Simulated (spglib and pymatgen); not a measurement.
```cif
data_Cl24La24Si8
_chemical_formula_sum 'La24 Si8 Cl24'
_space_group_name_H-M_alt 'I4132'
_space_group_IT_number 214
_space_group_name_Hall 'I 4bd 2c 3'
_cell_length_a 11.95823
_cell_length_b 11.95823
_cell_length_c 11.95823
_cell_angle_alpha 90.000
_cell_angle_beta 90.000
_cell_angle_gamma 90.000
loop_
_atom_site_label
_atom_site_type_symbol
_atom_site_symmetry_multiplicity
_atom_site_Wyckoff_symbol
_atom_site_fract_x
_atom_site_fract_y
_atom_site_fract_z
_atom_site_occupancy
La1 La 24 g 0.11946 0.36946 0.12500 1
Si1 Si 8 a 0.12500 0.12500 0.12500 1
Cl1 Cl 24 h 0.12340 0.12660 0.62500 1
```

Question: Decompose the zone-centre vibrations into irreducible representations and say which are IR or Raman active.

Answer: Point group 432, 28 atoms in the primitive cell, 84 modes. Γ = 2A1 + 5A2 + 7E + 12T1 + 9T2. Acoustic: T1. IR active: 11T1. Raman active: 2A1 + 7E + 9T2. Silent: 5A2. (Labels as in phonopy's character tables, standard setting.)

Question: Which tensor components does the point group allow?

Answer: 
| Property | Result |
|---|---|
| Point group | 432 |
| Centre of inversion | no |
| Chiral (Sohncke) group | yes |
| Spontaneous polarisation | forbidden |
| Dielectric tensor | 1 independent; non-zero ε11, ε22, ε33 |
| Piezoelectric tensor | all zero |
| Elastic tensor | 3 independent; non-zero C11, C12, C13, C22, C23, C33, C44, C55, C66 |

(Cartesian frame: a along x, b in the xy plane; Voigt indices.)

The structure is the DFT-relaxed one (GGA, GGA+U or r2SCAN) of Materials Project entry mp-1211457. By spglib and pymatgen, symprec 0.01 Å.
